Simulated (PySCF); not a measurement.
Gas-phase reaction: 3 SiH4 + C4H6 (butadiene) + 2 CH3 → 3 ethylsilane

Energies from PySCF, thermal terms from the rigid-rotor harmonic-oscillator model, ideal gas at 1 bar. † marks an energy on the PBE0/def2-TZVP geometry and frequencies; other levels use their own. CCSD(T) freezes the core. 6-31G* has spherical d functions here. Open shells (unrestricted): CH3 (multiplicity 2); the rest are closed-shell singlets. B3LYP is the form with VWN-RPA correlation. CCSD(T) isn't extrapolated to the basis-set limit; its ΔH°(298 K) is -575.3 kJ in def2-SVP and -589.0 kJ in def2-TZVPP. The harmonic model lacks anharmonicity and excited electronic states, which grow with temperature; levels with a mode under 35 cm⁻¹ are left out. Internal rotation in C4H6 (butadiene), ethylsilane is treated as a harmonic vibration of one conformer, which makes the entropy rough.

ΔH° and ΔS° at 298 K: B3LYP/6-31G* -571 kJ, -388 J/K; CCSD(T)/def2-SVP† -575 kJ, -386 J/K; CCSD(T)/def2-TZVPP† -589 kJ, -386 J/K; HF/6-31G* -443 kJ, -397 J/K.

Problem. With the heat capacities included, give log10 K (1 bar) at 600, 1000, 1200, 1400, 1600 K from B3LYP/6-31G*, CCSD(T)/def2-SVP†, CCSD(T)/def2-TZVPP†, HF/6-31G*.

Solution. 
```json
[
 {"T (K)": "600", "B3LYP/6-31G*": "29.3", "CCSD(T)/def2-SVP†": "29.8", "CCSD(T)/def2-TZVPP†": "31.0", "HF/6-31G*": "17.6"},
 {"T (K)": "1000", "B3LYP/6-31G*": "9.4", "CCSD(T)/def2-SVP†": "9.8", "CCSD(T)/def2-TZVPP†": "10.5", "HF/6-31G*": "2.1"},
 {"T (K)": "1200", "B3LYP/6-31G*": "4.5", "CCSD(T)/def2-SVP†": "4.9", "CCSD(T)/def2-TZVPP†": "5.5", "HF/6-31G*": "-1.7"},
 {"T (K)": "1400", "B3LYP/6-31G*": "1.1", "CCSD(T)/def2-SVP†": "1.4", "CCSD(T)/def2-TZVPP†": "1.9", "HF/6-31G*": "-4.3"},
 {"T (K)": "1600", "B3LYP/6-31G*": "-1.5", "CCSD(T)/def2-SVP†": "-1.1", "CCSD(T)/def2-TZVPP†": "-0.7", "HF/6-31G*": "-6.3"}
]
```
